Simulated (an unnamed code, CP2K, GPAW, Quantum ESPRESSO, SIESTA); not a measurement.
# Code comparison for TiPd (P1, 2 atoms in the cell)

Self-consistent single point.

```
TiPd
1.0
    3.17580     0.00000     0.00000
    0.00000     3.17580     0.00000
    0.00000     0.00000     3.17580
Ti Pd
1 1
Direct
  0.51086   0.50389   0.50314
  0.98914   0.99611   0.99686
```

Shared settings, as the unnamed code writes them: kpoints.mp_grid.grid = 9 9 9; scf.occupations.method = gaussian; scf.occupations.width = 0.05 eV. Potentials and cutoffs stand in the table.

```json
[
 {"code": "GPAW", "model": "PBEsol, GPAW PAW datasets PBEsol (made by gpaw-setup)", "pressure (GPa)": "-5.96", "largest force (eV/Å)": "0.220", "cutoff": "800 eV"},
 {"code": "unnamed code", "model": "PBEsol, PAW files made with PBE", "pressure (GPa)": "-6.37", "largest force (eV/Å)": "0.213", "cutoff": "default"},
 {"code": "Quantum ESPRESSO", "model": "PBEsol, GBRV 1.5 ultrasoft (PBESOL) pseudopotentials", "pressure (GPa)": "-6.34", "largest force (eV/Å)": "0.216", "cutoff": "50 Ry"},
 {"code": "CP2K", "model": "PBEsol, GPW, DZVP-MOLOPT-SR-GTH basis, GTH-PBE potentials (GTH_POTENTIALS)", "pressure (GPa)": "-5.58", "largest force (eV/Å)": "0.223", "cutoff": "grid 600 Ry"},
 {"code": "SIESTA", "model": "GGA PBEsol, numerical atomic orbitals TZP, PseudoDojo PBEsol standard norm-conserving potentials (rewritten from UPF to PSML)", "pressure (GPa)": "-8.43", "largest force (eV/Å)": "0.205", "cutoff": "grid 300 Ry"}
]
```

On the unnamed code's run: spin polarisation is off.

The spread over the programs that give each value: pressure within 2.85 GPa; largest force within 0.018 eV/Å.

CP2K and SIESTA use small atom-centred bases, whose incompleteness enters pressures, forces and empty levels differently from a plane-wave cutoff. The unnamed code's pressure is given at a fixed set of plane waves, as the other plane-wave codes print theirs; with its correction for the finite basis it is -6.33 GPa. In the pressure, SIESTA (by 2.10) lies more than 1 GPa from the median of the plane-wave programs.

The starting cell comes from a database of computed structures (which also holds hypothetical and non-ambient phases and stackings), without a prior relaxation at this level. Its atoms were displaced at random from the sites of space group no. 221.

Left out of this page: Elk (not drawn, or without a comparable value).

Keys are those of the unnamed code.
